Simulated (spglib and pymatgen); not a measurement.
Film: Mg2Tl, P-62m (No. 189), a = b = 8.0550 Å, c = 3.6983 Å, α = β = 90.00°, γ = 120.00°.

Substrate: GaAs, F-43m (No. 216), a = b = c = 5.7502 Å, α = β = γ = 90.00°; face (001).

### Question
Find a small coincidence cell for low-index faces of Mg2Tl on GaAs (001), and its misfit.

### Answer
Several could match; the one computed here: lattice matching after Zur and McGill, cells up to 250 Å², about 3 % in length and 1 % in angle, strain as put on the film; geometry alone, chemistry at the interface ignored.

```tsv
film face	film meshes	substrate meshes	area (Å²)	side 1 (Å)	side 2 (Å)	angle (°)	strain 1 (%)	strain 2 (%)
(001)	3	10	165.3	8.13	20.73	78.7	+1.0	-2.7
(100)	7	13	214.9	9.09	23.71	85.6	+2.6	+0.4
(110)	none	–	–	–	–	–	–	–
(101)	1	4	66.1	8.13	9.09	63.4	+1.0	+2.6
```

GaAs: The structure is the DFT-relaxed one (GGA, GGA+U or r2SCAN) of Materials Project entry mp-2534.

Coordinates from mp-567244 of the Materials Project (computed, not measured). (spglib and pymatgen; tolerance 0.01 Å.)
